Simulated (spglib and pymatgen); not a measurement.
Space group Cmmm (No. 65); a = 6.4476 Å, b = 10.7291 Å, c = 3.8479 Å, α = β = γ = 90.00°

| atom | site | symmetry | x | y | z |
|---|---|---|---|---|---|
| Ta | 2a | mmm | 0.0000 | 0.0000 | 0.0000 |
| Ta | 4i | m2m | 0.0000 | 0.3022 | 0.0000 |
| O | 8p | ..m | 0.1912 | 0.1464 | 0.0000 |
| O | 2d | mmm | 0.5000 | 0.5000 | 0.5000 |
| O | 4j | m2m | 0.5000 | 0.1849 | 0.5000 |
| F | 2b | mmm | 0.0000 | 0.5000 | 0.0000 |

Q: Decompose the zone-centre vibrations into irreducible representations and say which are IR or Raman active.

A: Point group mmm, 11 atoms in the primitive cell, 33 modes. Γ = 4Ag + 4B1g + B2g + 3B3g + Au + 6B1u + 7B2u + 7B3u. Acoustic: B1u + B2u + B3u. IR active: 5B1u + 6B2u + 6B3u. Raman active: 4Ag + 4B1g + B2g + 3B3g. Silent: Au. (Labels as in phonopy's character tables, standard setting.)

Coordinates from mp-753747 of the Materials Project (computed, not measured). Worked out with spglib and pymatgen to 0.01 Å.
